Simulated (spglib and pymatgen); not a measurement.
LaCo5 in Imm2

Space group Imm2 (No. 44); a = 7.923 Å, b = 8.761 Å, c = 5.054 Å, α = β = γ = 90.00°

```
atom  site  symmetry       x       y       z
----  ----  --------  ------  ------  ------
La      2a       mm2  0.0000  0.0000  0.9681
La      2b       mm2  0.0000  0.5000  0.4887
Co      4d       m..  0.0000  0.3200  0.0067
Co      4d       m..  0.0000  0.1560  0.4595
Co      4c       .m.  0.2581  0.0000  0.4813
Co      8e         1  0.2561  0.2498  0.2321
```

Do the factor-group analysis of the Γ-point phonons.

Point group mm2, 12 atoms in the primitive cell, 36 modes. Γ = 11A1 + 6A2 + 9B1 + 10B2. Acoustic: A1 + B1 + B2. IR active: 10A1 + 8B1 + 9B2. Raman active: 10A1 + 6A2 + 8B1 + 9B2. Silent: none. (Labels as in phonopy's character tables, standard setting.)

State what symmetry allows for the dielectric, piezoelectric and elastic tensors.


| Item | Value |
|---|---|
| Point group | mm2 |
| Centre of inversion | no |
| Chiral (Sohncke) group | no |
| Spontaneous polarisation | allowed, components z |
| Dielectric tensor | 3 independent; non-zero ε11, ε22, ε33 |
| Piezoelectric tensor | 5 independent; non-zero d15, d24, d31, d32, d33 |
| Elastic tensor | 9 independent; non-zero C11, C12, C13, C22, C23, C33, C44, C55, C66 |

(Cartesian frame: a along x, b in the xy plane; Voigt indices.)

Structure: Materials Project mp-1102044, relaxed with DFT. By spglib and pymatgen, symprec 0.01 Å.
